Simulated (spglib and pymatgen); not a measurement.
# Ba4IrO6: a form to analyse

Space group R-3c, hexagonal axes (No. 167); a = 10.306 Å, b = 10.306 Å, c = 12.727 Å, α = 90.00°, β = 90.00°, γ = 120.00°

```
atom  site  symmetry       x       y       z
----  ----  --------  ------  ------  ------
Ba     18e        .2  0.3668  0.3668  0.2500
Ba      6a        32  0.0000  0.0000  0.2500
Ir      6b       -3.  0.0000  0.0000  0.0000
O      36f         1  0.1762  0.1548  0.0934
```

Problem. List the spots of the zero-order Laue zone for the beam along [211].

Solution. one of each Friedel pair, out to 0.49 1/Å (kinematic intensities, thin crystal, no double diffraction; above 0.5 % of the strongest):

```csv
hkl,g (1/Å),d (Å),I (%)
1 0 -2,0.193,5.181,6.1
1 -2 0,0.194,5.153,12
2 -2 -2,0.274,3.654,13
0 2 -2,0.274,3.654,13
2 -1 -3,0.305,3.275,96
1 1 -3,0.305,3.275,96
2 -3 -1,0.307,3.261,5.4
1 -3 1,0.307,3.261,5.4
2 0 -4,0.386,2.591,100
2 -4 0,0.388,2.576,0.9
3 -2 -4,0.432,2.315,69
1 2 -4,0.432,2.315,69
3 -4 -2,0.433,2.307,11
1 -4 2,0.433,2.307,11
3 -1 -5,0.492,2.032,4.5
2 1 -5,0.492,2.032,4.5
```

The structure is the DFT-relaxed one (GGA, GGA+U or r2SCAN) of Materials Project entry mp-754684. By spglib and pymatgen, symprec 0.01 Å.
